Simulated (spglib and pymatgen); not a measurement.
Given:

```xyz
4
Lattice="4.4966 0.0000 0.0000 0.0000 4.4966 0.0000 0.0000 0.0000 4.4966" Properties=species:S:1:pos:R:3 pbc="T T T"
Cd     2.2483     2.2483     0.0000
Cd     0.0000     2.2483     2.2483
Cd     2.2483     0.0000     2.2483
In     0.0000     0.0000     0.0000
```

Q: What is the symmetry of this crystal? Give space group, standard cell and sites.

A: Cubic, point group m-3m, Pearson symbol cP4, Cu3Au type structure; the primitive cell holds 4 atoms. Sites, in one of the equivalent choices of origin:

Space group Pm-3m (No. 221); a = 4.4966 Å, b = 4.4966 Å, c = 4.4966 Å, α = 90.00°, β = 90.00°, γ = 90.00°

```
atom  site  symmetry       x       y       z
----  ----  --------  ------  ------  ------
Cd      3c    4/mm.m  0.0000  0.5000  0.5000
In      1a      m-3m  0.0000  0.0000  0.0000
```

Structure: Materials Project mp-12661, relaxed with DFT. Analysis: spglib and pymatgen, 0.01 Å.
